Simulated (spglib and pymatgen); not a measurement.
```cif
data_Pr4Sn4Zn4
_chemical_formula_sum 'Pr4 Zn4 Sn4'
_space_group_name_H-M_alt 'P63/mmc'
_space_group_IT_number 194
_space_group_name_Hall '-P 6c 2c'
_cell_length_a 4.54074
_cell_length_b 4.54074
_cell_length_c 16.98521
_cell_angle_alpha 90.000
_cell_angle_beta 90.000
_cell_angle_gamma 120.000
loop_
_atom_site_label
_atom_site_type_symbol
_atom_site_symmetry_multiplicity
_atom_site_Wyckoff_symbol
_atom_site_fract_x
_atom_site_fract_y
_atom_site_fract_z
_atom_site_occupancy
Pr1 Pr 2 b 0.00000 0.00000 0.25000 1
Pr2 Pr 2 a 0.00000 0.00000 0.00000 1
Zn1 Zn 4 f 0.33333 0.66667 0.15625 1
Sn1 Sn 4 f 0.66667 0.33333 0.11666 1
```

**Question.** Do the factor-group analysis of the Γ-point phonons.

**Answer.** Point group 6/mmm, 12 atoms in the primitive cell, 36 modes. Γ = 2A1g + 3B1g + 2E1g + 3E2g + 4A2u + 3B2u + 4E1u + 3E2u. Acoustic: A2u + E1u. IR active: 3A2u + 3E1u. Raman active: 2A1g + 2E1g + 3E2g. Silent: 3B1g + 3B2u + 3E2u. (Labels as in phonopy's character tables, standard setting.)

The structure is the DFT-relaxed one (GGA, GGA+U or r2SCAN) of Materials Project entry mp-22293. Worked out with spglib and pymatgen to 0.01 Å.
